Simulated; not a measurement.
Band structure of TiMo (P1, 2 atoms in the cell).

```xyz
2
Lattice="1.5936 -2.3604 0.0000 1.5936 2.3604 0.0000 0.0000 0.0000 4.2507" Properties=species:S:1:pos:R:3 pbc="T T T"
Ti     1.5917    -0.0039     2.1112
Mo     0.0019     0.0039     0.0142
```

Level of theory: PBEsol, PAW files made with PBE (plane waves).

Settings: kpoints.mp_grid.grid = 10 10 6; hamiltonian.xc = pbesol; hamiltonian.pseudopotentials = {kind: paw} (an earlier, softer set of the program's PAW files); scf.occupations.method = gaussian; scf.occupations.width = 0.136 eV; kpoints.band_path.npoints = 8.

The starting cell comes from a database of computed structures (which also holds hypothetical and non-ambient phases and stackings), without a prior relaxation at this level. Its atoms were displaced at random from the sites of space group no. 65. Spin polarisation is off.

Levels in eV from the Fermi level, bands 10 to 16:
```json
[
 {"point": "Γ", "10": "-3.79", "11": "-1.72", "12": "-0.46", "13": "-0.01", "14": "1.08", "15": "2.35", "16": "2.38"},
 {"point": "X", "10": "-2.75", "11": "-2.39", "12": "-1.76", "13": "-0.55", "14": "2.03", "15": "2.82", "16": "3.37"},
 {"point": "S", "10": "-1.90", "11": "-1.78", "12": "-1.34", "13": "-0.26", "14": "0.11", "15": "1.69", "16": "2.43"},
 {"point": "R", "10": "-3.71", "11": "-1.80", "12": "-1.19", "13": "1.55", "14": "2.03", "15": "2.65", "16": "2.69"},
 {"point": "A", "10": "-1.89", "11": "-1.76", "12": "-1.47", "13": "-1.08", "14": "-0.60", "15": "3.06", "16": "3.12"},
 {"point": "Z", "10": "-3.78", "11": "-1.26", "12": "-0.38", "13": "0.36", "14": "0.88", "15": "1.24", "16": "1.53"},
 {"point": "Y", "10": "-3.54", "11": "-3.23", "12": "-1.84", "13": "0.99", "14": "3.25", "15": "3.68", "16": "3.71"},
 {"point": "X1", "10": "-2.75", "11": "-2.39", "12": "-1.76", "13": "-0.55", "14": "2.03", "15": "2.82", "16": "3.37"},
 {"point": "A1", "10": "-1.89", "11": "-1.76", "12": "-1.47", "13": "-1.08", "14": "-0.60", "15": "3.06", "16": "3.12"},
 {"point": "T", "10": "-2.75", "11": "-1.55", "12": "-1.14", "13": "0.08", "14": "1.13", "15": "1.29", "16": "1.95"}
]
```

Bands cross the Fermi level along this path, so the cell is metallic at this level.

Keys are those of the program.
